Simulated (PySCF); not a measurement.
Gas-phase reaction: BCl₃ + 2 H₂ = BH₂Cl + 2 HCl

Computed with PySCF and rigid-rotor harmonic-oscillator thermochemistry at 1 bar. † marks an energy on the PBE0/def2-TZVP geometry and frequencies. MP2 freezes the core. All species are closed-shell singlets. B3LYP is the form with VWN-RPA correlation. BH₂Cl: computed as isolated molecules; such fragments, hydroxides, amides, oligomers or adducts are transient or little studied in the gas. MP2 isn't extrapolated to the basis-set limit; its ΔH°(298 K) is 166.3 kJ in def2-SVP and 152.6 kJ in def2-TZVPP. The harmonic model lacks anharmonicity and excited electronic states, which grow with temperature; levels with a mode under 35 cm⁻¹ are left out.

```json
[
 {"level": "B3LYP/def2-TZVP†", "ΔE electronic, kJ": "117", "ΔH°(298 K), kJ": "131", "ΔS°(298 K), J/K": "57", "ΔG°(2500 K), kJ": "35"},
 {"level": "BLYP/def2-TZVP†", "ΔE electronic, kJ": "123", "ΔH°(298 K), kJ": "137", "ΔS°(298 K), J/K": "57", "ΔG°(2500 K), kJ": "41"},
 {"level": "HF/def2-TZVP†", "ΔE electronic, kJ": "82", "ΔH°(298 K), kJ": "97", "ΔS°(298 K), J/K": "57", "ΔG°(2500 K), kJ": "1"},
 {"level": "MP2/def2-SVP†", "ΔE electronic, kJ": "152", "ΔH°(298 K), kJ": "166", "ΔS°(298 K), J/K": "57", "ΔG°(2500 K), kJ": "70"},
 {"level": "PBE0/def2-QZVP†", "ΔE electronic, kJ": "119", "ΔH°(298 K), kJ": "134", "ΔS°(298 K), J/K": "57", "ΔG°(2500 K), kJ": "38"},
 {"level": "PBE0/def2-SVP†", "ΔE electronic, kJ": "143", "ΔH°(298 K), kJ": "158", "ΔS°(298 K), J/K": "57", "ΔG°(2500 K), kJ": "62"},
 {"level": "r2SCAN/def2-TZVP†", "ΔE electronic, kJ": "145", "ΔH°(298 K), kJ": "160", "ΔS°(298 K), J/K": "57", "ΔG°(2500 K), kJ": "64"},
 {"level": "LDA/def2-TZVP†", "ΔE electronic, kJ": "151", "ΔH°(298 K), kJ": "166", "ΔS°(298 K), J/K": "57", "ΔG°(2500 K), kJ": "70"}
]
```
ΔH° is lowest at HF/def2-TZVP† and highest at MP2/def2-SVP†. No reference value is set beside these.
